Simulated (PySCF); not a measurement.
Gas-phase reaction: SiH4 = SiH3 + H

Computed with PySCF and rigid-rotor harmonic-oscillator thermochemistry at 1 bar. 'Table' is the NASA 1993 thermochemical table (part measured, part estimated). After a fit of one offset per element over all species, the range-separated, M06-2X, PBE0/def2-QZVP and CCSD(T)/def2-TZVPP enthalpies, where run, lie to one side of the table for SiH3 (-20 kJ/mol): a fault of the table's entry, another state or a shared error of the levels is possible; this was not checked at source. † marks an energy on the PBE0/def2-TZVP geometry and frequencies; other levels use their own. MP2 freezes the core. 6-31G* has spherical d functions here. Open shells (unrestricted): SiH3 (multiplicity 2), H (multiplicity 2); the rest are closed-shell singlets. For this reaction the table lies outside the span of B3LYP, CCSD(T), M06-2X, MP2, PBE0, r2SCAN, ωB97M-V, ωB97X-V in their largest bases here; which side is off was not settled. MP2 isn't extrapolated to the basis-set limit. The table's entry may be an old estimate for SiH3 (not checked at source).

```json
[
 {"level": "table", "ΔH°(298 K), kJ": "393.1"},
 {"level": "HF/6-31G*", "ΔH°(298 K), kJ": "295.1"},
 {"level": "HF/def2-TZVP†", "ΔH°(298 K), kJ": "(withheld)"},
 {"level": "MP2/def2-SVP†", "ΔH°(298 K), kJ": "354.4"},
 {"level": "PBE/def2-SVP", "ΔH°(298 K), kJ": "(withheld)"},
 {"level": "PBE0/def2-SVP†", "ΔH°(298 K), kJ": "(withheld)"},
 {"level": "ωB97M-V/def2-TZVP†", "ΔH°(298 K), kJ": "386.4"},
 {"level": "ωB97X-V/def2-TZVP†", "ΔH°(298 K), kJ": "(withheld)"}
]
```

**Question.** Fill in the missing entries.

**Answer.** 
- HF/def2-TZVP†, ΔH°(298 K), kJ: 298.4
- PBE/def2-SVP, ΔH°(298 K), kJ: 361.0
- PBE0/def2-SVP†, ΔH°(298 K), kJ: 362.4
- ωB97X-V/def2-TZVP†, ΔH°(298 K), kJ: 385.8
